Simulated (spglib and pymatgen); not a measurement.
Space group P-62m (No. 189); a = b = 6.5944 Å, c = 3.8252 Å, α = β = 90.00°, γ = 120.00°

```csv
atom,site,symmetry,x,y,z
Ti,3f,m2m,0.0000,0.5941,0.0000
As,2d,-6..,0.3333,0.6667,0.5000
As,1a,-62m,0.0000,0.0000,0.0000
Pd,3g,m2m,0.7378,0.7378,0.5000
```

Question: Decompose the zone-centre vibrations into irreducible representations and say which are IR or Raman active.

Answer: Point group -6m2, 9 atoms in the primitive cell, 27 modes. Γ = 2A1' + 2A2' + 7E' + A1'' + 4A2'' + 2E''. Acoustic: E' + A2''. IR active: 6E' + 3A2''. Raman active: 2A1' + 6E' + 2E''. Silent: 2A2' + A1''. (Labels as in phonopy's character tables, standard setting.)

The structure is the DFT-relaxed one (GGA, GGA+U or r2SCAN) of Materials Project entry mp-1206921. Analysis: spglib and pymatgen, 0.01 Å.
